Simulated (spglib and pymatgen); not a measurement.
## NaSb(PS3)2 in P2₁/c

```cif
data_Na4P8S24Sb4
_chemical_formula_sum 'Na4 Sb4 P8 S24'
_space_group_name_H-M_alt 'P21/c'
_space_group_IT_number 14
_space_group_name_Hall '-P 2ybc'
_cell_length_a 11.42596
_cell_length_b 7.41002
_cell_length_c 11.93496
_cell_angle_alpha 90.000
_cell_angle_beta 108.959
_cell_angle_gamma 90.000
loop_
_atom_site_label
_atom_site_type_symbol
_atom_site_symmetry_multiplicity
_atom_site_Wyckoff_symbol
_atom_site_fract_x
_atom_site_fract_y
_atom_site_fract_z
_atom_site_occupancy
Na1 Na 4 e 0.40310 0.38860 0.12030 1
Sb1 Sb 4 e 0.13200 0.66070 0.32090 1
P1 P 4 e 0.24400 0.90000 0.16530 1
P2 P 4 e 0.24620 0.12160 0.29590 1
S1 S 4 e 0.82280 0.49060 0.08480 1
S2 S 4 e 0.65790 0.19640 0.22440 1
S3 S 4 e 0.12430 0.30650 0.19590 1
S4 S 4 e 0.42000 0.21000 0.36610 1
S5 S 4 e 0.31250 0.99420 0.04330 1
S6 S 4 e 0.06420 0.80870 0.11000 1
```

Task: Decompose the zone-centre vibrations into irreducible representations and say which are IR or Raman active.

Result: Point group 2/m, 40 atoms in the primitive cell, 120 modes. Γ = 30Ag + 30Bg + 30Au + 30Bu. Acoustic: Au + 2Bu. IR active: 29Au + 28Bu. Raman active: 30Ag + 30Bg. Silent: none. (Labels as in phonopy's character tables, standard setting.)

The structure is the DFT-relaxed one (GGA, GGA+U or r2SCAN) of Materials Project entry mp-554384. By spglib and pymatgen, symprec 0.01 Å.
